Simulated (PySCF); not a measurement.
Gas-phase reaction: 4 AlH + C4H8 (isobutene) ⇌ 4 AlCH3

Computed with PySCF (xtb for GFN2) and rigid-rotor harmonic-oscillator thermochemistry at 1 bar. † marks an energy on the PBE0/def2-TZVP geometry and frequencies; other levels use their own. MP2 freezes the core. 6-31G* has spherical d functions here. All species are closed-shell singlets. B3LYP is the form with VWN-RPA correlation. AlCH3: computed as isolated molecules; such fragments, hydroxides, amides, oligomers or adducts are transient or little studied in the gas. MP2 isn't extrapolated to the basis-set limit.

```csv
level,"ΔH°(298 K), kJ"
B3LYP/6-31G*,-228
B3LYP/def2-TZVP†,___
GFN2-xTB,4
HF/def2-TZVP†,-200
M06-2X/def2-TZVP†,-286
MP2/def2-SVP†,-247
MP2/def2-TZVPP†,-275
PBE0/def2-SVP†,___
r2SCAN/def2-TZVP†,___
LDA/def2-TZVP†,-301
ωB97X-V/def2-TZVP†,___
```

What belongs in the gaps?


- B3LYP/def2-TZVP†, ΔH°(298 K), kJ: -249
- PBE0/def2-SVP†, ΔH°(298 K), kJ: -265
- r2SCAN/def2-TZVP†, ΔH°(298 K), kJ: -288
- ωB97X-V/def2-TZVP†, ΔH°(298 K), kJ: -258
